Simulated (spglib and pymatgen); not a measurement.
# CeCuGeH: one structure

Space group P-3m1 (No. 164); a = b = 4.1562 Å, c = 8.2666 Å, α = β = 90.00°, γ = 120.00°

```tsv
atom	site	symmetry	x	y	z
Ce	1b	-3m.	0.0000	0.0000	0.5000
Ce	1a	-3m.	0.0000	0.0000	0.0000
Cu	2d	3m.	0.3333	0.6667	0.2442
Ge	2d	3m.	0.6667	0.3333	0.2822
H	2d	3m.	0.3333	0.6667	0.0421
```

Q: Compute the powder pattern for Ag Kα radiation (λ = 0.560885 Å).

A: Simulated powder pattern, Ag Kα, λ = 0.560885 Å (kinematic, ideal powder, no thermal factors, no anomalous dispersion; the 30 strongest lines at most, above 1 %, up to 2θ = 30°):

| 2θ (°) | d (Å) | I/Imax (%) | hkl |
|---|---|---|---|
| 8.94 | 3.599 | 9.1 | (1 0 -1 0) |
| 11.86 | 2.714 | 100 | (0 1 -1 2)+(1 0 -1 2) |
| 15.51 | 2.078 | 46 | (1 1 -2 0) |
| 15.60 | 2.067 | 12 | (0004) |
| 17.93 | 1.800 | 1.6 | (2 0 -2 0) |
| 18.00 | 1.792 | 6.7 | (1 0 -1 4)+(0 1 -1 4) |
| 19.57 | 1.650 | 25 | (2 0 -2 2)+(0 2 -2 2) |
| 22.07 | 1.465 | 27 | (1 1 -2 4) |
| 23.79 | 1.360 | 1.5 | (2 1 -3 0) |
| 23.85 | 1.357 | 3.0 | (0 2 -2 4)+(2 0 -2 4) |
| 25.07 | 1.292 | 24 | (1 2 -3 2)+(2 1 -3 2) |
| 25.18 | 1.287 | 11 | (0 1 -1 6)+(1 0 -1 6) |
| 27.03 | 1.200 | 8.5 | (3 0 -3 0) |
| 28.58 | 1.136 | 3.5 | (2 1 -3 4)+(1 2 -3 4) |
| 29.71 | 1.094 | 6.2 | (2 0 -2 6)+(0 2 -2 6) |

Coordinates from mp-1226908 of the Materials Project (computed, not measured). Worked out with spglib and pymatgen to 0.01 Å.
